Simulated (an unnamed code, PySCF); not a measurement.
Bond stretch in N₂, singlet.

NEVPT4(SD) = FIC NEVPT4(SD) on CASSCF(10,8)/cc-pVTZ, frozen core run with the unnamed code; UKS-B3LYP/3-21G = unrestricted B3LYP/3-21G (PySCF); RKS-TPSSh = restricted TPSSh/cc-pVTZ (PySCF); MRCISD+Q = FIC MRCISD+Q on CASSCF(10,8)/cc-pVTZ, frozen core (unnamed code).

Energies relative to the lowest point of each curve near equilibrium, in kJ/mol:

```
R / Å  NEVPT4(SD)  UKS-B3LYP/3-21G  RKS-TPSSh
-----  ----------  ---------------  ---------
0.88        614.9            666.0      583.3
1.09          1.4              2.5        0.1
1.10          0.0              0.0        0.0
1.16         17.8             11.8       26.0
1.20         48.5             38.6       62.5
1.29        149.4            131.0      178.1
1.46        378.4            348.9      443.2
1.64        592.4            515.4      712.7
2.21        873.6            733.7     1297.5
2.40        889.3            756.1     1415.5
2.95        900.3            781.6     1624.8
4.39        903.2            790.6     1781.0
```

### Question
Predict the corresponding MRCISD+Q column.

### Answer
0.88: 614.2; 1.09: 1.4; 1.10: 0.0; 1.16: 18.0; 1.20: 48.7; 1.29: 149.8; 1.46: 379.3; 1.64: 593.8; 2.21: 875.1; 2.40: 890.5; 2.95: 901.4; 4.39: 904.2 (kJ/mol).

The unrestricted solution behind UKS-B3LYP/3-21G changes between 1.46 and 1.64 Å and between 1.64 and 1.79 Å and between 1.79 and 1.98 Å, which can leave a kink. The unrestricted determinant behind UKS-B3LYP/3-21G is spin-contaminated at 1.46 to 4.39 Å (<S²> up to 3.0, against 0.00 for a pure singlet). The restricted form behind RKS-TPSSh keeps the bonding electrons paired and can't separate into open-shell fragments.
